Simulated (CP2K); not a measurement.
Consider gamma-butyrolactone at its PBE geometry (Å).

```xyz
12

O     2.3717   -1.1504   -0.3146
C     1.2526   -0.7005   -0.2089
C     0.8180    0.7395    0.0374
C    -0.6531    0.6201    0.4407
C    -1.0722   -0.6936   -0.2358
O     0.1370   -1.5047   -0.3151
H     0.9537    1.2961   -0.9023
H     1.4690    1.2022    0.7866
H    -0.7468    0.5320    1.5311
H    -1.2726    1.4640    0.1152
H    -1.4408   -0.5358   -1.2606
H    -1.8166   -1.2689    0.3263
```

Method: CP2K XAS_TDP, all-electron GAPW, PBEh(45%), aug-cc-pVDZ, TDA, GW2X-corrected core level, no relativity.

Where do the C K-edge lines lie, and how strong are they?

Leading lines: C2 290.06 eV, C3 290.49 eV, C4 290.25 eV and C5 291.41 eV. The leading line of an atom is its first one with 35 % of the strongest within 2.5 eV of its lowest line over the strength cut. Core ionisation energies at this level: C3 292.82, C4 292.76, C2 296.28 and C5 294.16 eV.

The first six lines of each atom with a strength over 0.0015:

```
                       atom  energy (eV)  states  strength, one atom  above the computed threshold
   C2 (bonded to C and 2 O)       290.06       1              0.0739                              
                                  294.42       1              0.0015                              
                                  295.19       1              0.0016                              
                                  295.47       1              0.0029                              
                                  296.24       1              0.0016                              
                                  296.31       1              0.0034                           yes
 C3 (bonded to 2 C and 2 H)       289.97       1              0.0036                              
                                  290.49       1              0.0076                              
                                  291.28       1              0.0147                              
                                  291.55       1              0.0039                              
                                  292.39       1              0.0079                              
                                  292.56       1              0.0111                              
 C4 (bonded to 2 C and 2 H)       290.25       1              0.0099                              
                                  290.63       1              0.0166                              
                                  291.18       1              0.0105                              
                                  291.34       1              0.0015                              
                                  292.45       1              0.0056                              
                                  292.64       1              0.0062                              
C5 (bonded to C, O and 2 H)       291.41       1              0.0414                              
                                  291.91       1              0.0127                              
                                  292.23       1              0.0178                              
                                  292.48       1              0.0069                              
                                  293.54       1              0.0067                              
                                  293.76       1              0.0047
```

Lines are vertical, at one geometry, with no vibrational structure. GW2X ionisation energies and lines can be off by 1 to 2 eV either way, and a good line position may hide errors that cancel. These values hold no scalar relativity, about 0.1 eV for C 1s. Rydberg lines, and the discretised continuum above threshold, depend on the basis and the box.

The run (CP2K, core-level spectrum, PBEh(45%), all-electron, C4H6O2, 12 atoms, basis aug-cc-pVDZ) took 40 s on 2 threads of Arm Neoverse V1, shared host.

[Banner, clock and machine lines of the logs are left out without a mark of their own.]

[Logs are printed without paths, hosts, clocks, repeated set-up lines and the standing remarks that a program may print on its own settings, such as how far it seeks lower states.]

[Hosts, paths, dates, database ids (printed as entryN), source tags and the programs' standing remarks are cut or masked in the printed files.]
